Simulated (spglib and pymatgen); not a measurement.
Simulated powder pattern, Cu Kα, λ = 1.54184 Å (kinematic, ideal powder, no thermal factors, no anomalous dispersion; the 14 strongest lines at most, above 1 %, up to 2θ = 90°):

```json
[
 {"2θ (°)": "21.99", "I/Imax (%)": "36"},
 {"2θ (°)": "23.13", "I/Imax (%)": "26"},
 {"2θ (°)": "28.16", "I/Imax (%)": "46"},
 {"2θ (°)": "28.53", "I/Imax (%)": "100"},
 {"2θ (°)": "28.90", "I/Imax (%)": "19"},
 {"2θ (°)": "39.27", "I/Imax (%)": "22"},
 {"2θ (°)": "40.26", "I/Imax (%)": "19"},
 {"2θ (°)": "41.74", "I/Imax (%)": "33"},
 {"2θ (°)": "42.59", "I/Imax (%)": "18"},
 {"2θ (°)": "48.68", "I/Imax (%)": "11"},
 {"2θ (°)": "50.29", "I/Imax (%)": "13"},
 {"2θ (°)": "51.92", "I/Imax (%)": "11"},
 {"2θ (°)": "53.52", "I/Imax (%)": "11"},
 {"2θ (°)": "61.11", "I/Imax (%)": "11"}
]
```

### Question
To which candidate does the pattern belong?
A) ZnSe, F-43m (No. 216), a = b = c = 5.6649 Å, α = β = γ = 90.00°
B) BeSe, F-43m (No. 216), a = b = c = 5.1679 Å, α = β = γ = 90.00°
C) MgTe, F-43m (No. 216), a = b = c = 6.4640 Å, α = β = γ = 90.00°
D) TeSe2, C2 (No. 5), a = 8.0879 Å, b = 4.3713 Å, c = 5.2858 Å, α = γ = 90.00°, β = 91.59°

### Answer
D, TeSe2, C2 (No. 5), a = 8.0879 Å, b = 4.3713 Å, c = 5.2858 Å, α = γ = 90.00°, β = 91.59°

Other candidates: MgTe, DFT-relaxed, Materials Project mp-13033; ZnSe, DFT-relaxed, Materials Project mp-1190; BeSe, DFT-relaxed, Materials Project mp-1541.

Coordinates from mp-1217269 of the Materials Project (computed, not measured). Analysis: spglib and pymatgen, 0.01 Å.
